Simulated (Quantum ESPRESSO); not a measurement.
# Several settings converged on SnO₂ (Cmm2, 6 atoms in the cell)

```
CELL_PARAMETERS angstrom
      3.34163     3.34163     0.00000
     -3.34163     3.34163     0.00000
      0.00000     0.00000     3.18043
ATOMIC_POSITIONS crystal
  Sn 0.00000 0.00000 0.01572
  Sn 0.50000 0.50000 0.50000
  O  0.30700 0.30700 0.00000
  O  0.80700 0.19300 0.50000
  O  0.19300 0.80700 0.50000
  O  0.69300 0.69300 0.00000
```

Base method: PBE, GBRV 1.5 ultrasoft (PBE) pseudopotentials (plane waves; Quantum ESPRESSO).

Base settings: ecutwfc = 40 Ry; ecutrho = 200 Ry; occupations = smearing; smearing = fermi-dirac; degauss = 0.000734986 Ry; potentials = {Sn: sn_pbe_v1.4.uspp.F.UPF, O: o_pbe_v1.2.uspp.F.UPF}; K_POINTS = automatic 2 2 3 0 0 0; conv_thr = 1e-10 Ry; mixing_beta = 0.7.

The count of work is k-points × plane waves × bands × iterations; it is no time. Core times come from one kind of shared machine, to one figure; runs under 30 s give none.

**The cutoff for other potential files**

Level: DFT, PBE, plane waves, SSSP 1.1.2 efficiency (PBE) pseudopotentials.

In this ladder: pseudopotentials = {Sn: Sn_pbe_v1.uspp.F.UPF, O: O.pbe-n-kjpaw_psl.0.1.UPF}. Moved along: ecutrho.

The second cell is the first with its lattice scaled by 0.98.

The mesh stays at the base's, so the ladder's end is converged at best in this setting alone.

Only quantities that move along the ladder and can be compared are tabulated; the gap is left out on so coarse a mesh.

| ecutwfc | free energy less the last step's (meV/atom) | energy of the compressed cell less the first (meV/atom) | pressure (GPa) | largest difference of a force vector from the last step's (eV/Å) | count of work / last | core time / last (rough) |
|---|---|---|---|---|---|---|
| 25 Ry | 1957.63 | 93.69 | -86.67 | 0.173 | 0.100 | – |
| 30 Ry | 590.93 | 84.23 | -26.44 | 0.112 | 0.12 | – |
| 38 Ry | 71.06 | 94.79 | 7.47 | 0.009 | 0.19 | – |
| 47 Ry | 21.72 | 93.95 | 13.14 | 0.001 | 0.26 | – |
| 55 Ry | 16.42 | 93.85 | 13.19 | 0.001 | 0.35 | 0.3 |
| 66 Ry | 8.84 | 93.77 | 13.09 | 0.001 | 0.47 | 0.4 |
| 82 Ry | 1.68 | 93.72 | 13.36 | 0.001 | 0.64 | 0.5 |
| 110 Ry | 0.00 | 93.71 | 13.39 | 0.000 | 1.0 | 1 |

Coarsest ecutwfc that holds the pressure within 0.1 GPa of the last step, with all finer ones: 82 Ry; the step before is off by 0.30 GPa.

Coarsest ecutwfc that holds the free energy within 5 meV/atom of the last step, with all finer ones: 82 Ry; the step before is off by 8.8 meV/atom.

Coarsest ecutwfc that holds the energy of the compressed cell less the first within 0.5 meV/atom of the last step, with all finer ones: 47 Ry, at 0.26 of the last step's count of work; the step before is off by 1.1 meV/atom.

At the lowest cutoff the pressure lies 100 GPa under the last step's, the usual sign of Pulay stress in an incomplete plane-wave basis.

**The relaxed cell against the cutoff**

On SnO2 (P4_2/mnm, 6 atoms in the cell): atoms on their sites.

In this ladder: calculation = vc-relax; tprnfor = default; tstress = default. Moved along: ecutrho.

The mesh stays at the base's, so the ladder's end is converged at best in this setting alone.

Only quantities that move along the ladder and can be compared are tabulated; the gap is left out on so coarse a mesh.

| ecutwfc | relaxed volume (Å³/atom) | relaxation steps | core time / last (rough) |
|---|---|---|---|
| 20 Ry | 9.609 | 6 | 0.1 |
| 24 Ry | 10.444 | 5 | 0.1 |
| 28 Ry | 11.214 | 3 | 0.1 |
| 34 Ry | 12.130 | 3 | 0.1 |
| 40 Ry | 12.557 | 5 | 0.4 |
| 48 Ry | 12.445 | 5 | 0.4 |
| 60 Ry | 12.530 | 5 | 0.5 |
| 80 Ry | 12.536 | 5 | 1 |

Coarsest ecutwfc that holds the relaxed volume within 0.025 Å³/atom of the last step, with all finer ones: 60 Ry; the step before is off by 0.090 Å³/atom.

At the lowest cutoff the cell relaxes to a volume 23 % smaller than at the highest.

On the base run: the starting cell has typed, rounded lattice constants, without a prior relaxation at this level. Its lattice was rescaled by up to half a per cent. One atom was moved a little off its site on purpose. In the base run, forces exceed 1 eV/Å.
